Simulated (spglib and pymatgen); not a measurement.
Space group Pm-3m (No. 221); a = b = c = 4.5304 Å, α = β = γ = 90.00°

```json
[
 {"atom": "Sc", "site": "3c", "symmetry": "4/mm.m", "x": "0.0000", "y": "0.5000", "z": "0.5000"},
 {"atom": "In", "site": "1a", "symmetry": "m-3m", "x": "0.0000", "y": "0.0000", "z": "0.0000"}
]
```

Which lines does a powder of this crystal give with Cu Kα radiation (λ = 1.54184 Å)?

Simulated powder pattern, Cu Kα, λ = 1.54184 Å (kinematic, ideal powder, no thermal factors, no anomalous dispersion; the 30 strongest lines at most, above 1 %, up to 2θ = 90°):

| 2θ (°) | I/Imax (%) | hkl |
|---|---|---|
| 19.59 | 24 | (100) |
| 27.85 | 21 | (110) |
| 34.28 | 100 | (111) |
| 39.79 | 49 | (200) |
| 44.73 | 12 | (210) |
| 49.27 | 9.0 | (211) |
| 57.54 | 31 | (220) |
| 61.39 | 5.9 | (221)+(300) |
| 65.11 | 4.0 | (310) |
| 68.72 | 34 | (311) |
| 72.24 | 9.8 | (222) |
| 75.69 | 2.6 | (320) |
| 79.09 | 4.6 | (321) |
| 85.79 | 4.6 | (400) |
| 89.11 | 3.6 | (410)+(322) |

Structure: Materials Project mp-570428, relaxed with DFT. Analysis: spglib and pymatgen, 0.01 Å.
